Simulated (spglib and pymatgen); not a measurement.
Space group Cmmm (No. 65); a = 11.7445 Å, b = 12.0621 Å, c = 3.8610 Å, α = β = γ = 90.00°

```
atom  site  symmetry       x       y       z
----  ----  --------  ------  ------  ------
Y       4j       m2m  0.5000  0.3121  0.5000
Y       4h       2mm  0.1509  0.5000  0.5000
Ni      4f     ..2/m  0.2500  0.2500  0.5000
Ni      2a       mmm  0.0000  0.0000  0.0000
Ni      8p       ..m  0.1076  0.3235  0.0000
Ni      8p       ..m  0.1825  0.1082  0.0000
Ni      4h       2mm  0.3759  0.5000  0.5000
C       4i       m2m  0.0000  0.4435  0.0000
C       4e     ..2/m  0.2500  0.2500  0.0000
```

Task: Compute the powder pattern for Cu Kα radiation (λ = 1.54184 Å).

Result: Simulated powder pattern, Cu Kα, λ = 1.54184 Å (kinematic, ideal powder, no thermal factors, no anomalous dispersion; the 30 strongest lines at most, above 1 %, up to 2θ = 90°):

| 2θ (°) | d (Å) | I/Imax (%) | hkl |
|---|---|---|---|
| 10.51 | 8.415 | 22 | (110) |
| 29.62 | 3.016 | 6.0 | (040) |
| 33.06 | 2.710 | 53 | (131) |
| 33.43 | 2.680 | 21 | (311) |
| 33.96 | 2.640 | 19 | (420) |
| 37.86 | 2.377 | 54 | (041) |
| 39.07 | 2.306 | 10 | (510) |
| 40.97 | 2.203 | 27 | (241) |
| 41.44 | 2.179 | 100 | (421) |
| 44.09 | 2.054 | 33 | (350) |
| 44.68 | 2.028 | 24 | (530) |
| 44.98 | 2.016 | 17 | (151) |
| 45.10 | 2.010 | 6.9 | (060) |
| 45.84 | 1.980 | 18 | (511) |
| 47.07 | 1.930 | 50 | (002) |
| 47.82 | 1.902 | 11 | (260) |
| 48.92 | 1.862 | 8.4 | (620) |
| 49.33 | 1.847 | 12 | (441) |
| 55.39 | 1.659 | 7.4 | (460) |
| 59.30 | 1.558 | 7.2 | (422) |
| 63.73 | 1.460 | 6.1 | (280) |
| 66.47 | 1.407 | 18 | (352) |
| 66.92 | 1.398 | 13 | (532) |
| 69.36 | 1.355 | 6.7 | (262) |
| 71.58 | 1.318 | 13 | (661) |
| 74.96 | 1.267 | 9.9 | (481) |
| 75.53 | 1.259 | 5.6 | (191) |
| 77.64 | 1.230 | 5.9 | (911) |
| 82.89 | 1.165 | 5.7 | (282) |
| 83.58 | 1.157 | 12 | (423) |

Coordinates from mp-1191870 of the Materials Project (computed, not measured). Worked out with spglib and pymatgen to 0.01 Å.
